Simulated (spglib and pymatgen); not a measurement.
Space group Pm-3m (No. 221); a = b = c = 3.508 Å, α = β = γ = 90.00°

```csv
atom,site,symmetry,x,y,z
Er,1a,m-3m,0.0000,0.0000,0.0000
Zn,1b,m-3m,0.5000,0.5000,0.5000
```

**Question.** What layers does a cut along (111) meet, and what is the surface unit cell?

**Answer.** Surface mesh 4.961 Å × 4.961 Å, angle 120.0°, area 21.31 Å². The stacking repeats (up to a lateral shift) every 2.025 Å. Layers (atoms within 0.1 Å grouped), per mesh:

| layer | height (Å) | atoms | gap to next (Å) |
|---|---|---|---|
| 1 | 0.00 | Zn | 1.01 |
| 2 | 1.01 | Er | 1.01 |

Structure: Materials Project mp-1660, relaxed with DFT. Analysis: spglib and pymatgen, 0.01 Å.
